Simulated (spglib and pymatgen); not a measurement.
Ca$_{2}$VN$_{3}$: monoclinic, a = 5.5923 Å, b = 10.4146 Å, c = 11.6140 Å, α = 90.00°, β = 92.22°, γ = 90.00°.

Q: Compute d for (2 3 -1) and (310) and their interplanar angle.

A: d(2 3 -1) = 2.151 Å, d(310) = 1.834 Å, angle between normals 30.7°; both lie in the zone [1 -3 -7].

Q: Compute d for (031) and (1 -2 1) and their interplanar angle.

A: d(031) = 3.326 Å, d(1 -2 1) = 3.592 Å, angle between normals 124.4°; both lie in the zone [5 1 -3].

Q: Compute d for (3 -1 0) and (302) and their interplanar angle.

A: d(3 -1 0) = 1.834 Å, d(302) = 1.754 Å, angle between normals 20.2°; both lie in the zone [-2 -6 3].

The structure is the DFT-relaxed one (GGA, GGA+U or r2SCAN) of Materials Project entry mp-17892. (spglib and pymatgen; tolerance 0.01 Å.)
